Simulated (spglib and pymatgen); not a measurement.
# Ba$_{3}$In$_{2}$O$_{5}$F$_{2}$ in I4/mmm

```cif
data_Ba6F4In4O10
_chemical_formula_sum 'Ba6 In4 O10 F4'
_space_group_name_H-M_alt 'I4/mmm'
_space_group_IT_number 139
_space_group_name_Hall '-I 4 2'
_cell_length_a 4.24865
_cell_length_b 4.24865
_cell_length_c 23.19089
_cell_angle_alpha 90.000
_cell_angle_beta 90.000
_cell_angle_gamma 90.000
loop_
_atom_site_label
_atom_site_type_symbol
_atom_site_symmetry_multiplicity
_atom_site_Wyckoff_symbol
_atom_site_fract_x
_atom_site_fract_y
_atom_site_fract_z
_atom_site_occupancy
Ba1 Ba 2 b 0.00000 0.00000 0.50000 1
Ba2 Ba 4 e 0.00000 0.00000 0.32385 1
In1 In 4 e 0.00000 0.00000 0.09108 1
O1 O 8 g 0.00000 0.50000 0.10370 1
O2 O 2 a 0.00000 0.00000 0.00000 1
F1 F 4 e 0.00000 0.00000 0.20509 1
```

Question: Do the factor-group analysis of the Γ-point phonons.

Answer: Point group 4/mmm, 12 atoms in the primitive cell, 36 modes. Γ = 4A1g + B1g + 5Eg + 6A2u + B2u + 7Eu. Acoustic: A2u + Eu. IR active: 5A2u + 6Eu. Raman active: 4A1g + B1g + 5Eg. Silent: B2u. (Labels as in phonopy's character tables, standard setting.)

The structure is the DFT-relaxed one (GGA, GGA+U or r2SCAN) of Materials Project entry mp-21445. By spglib and pymatgen, symprec 0.01 Å.
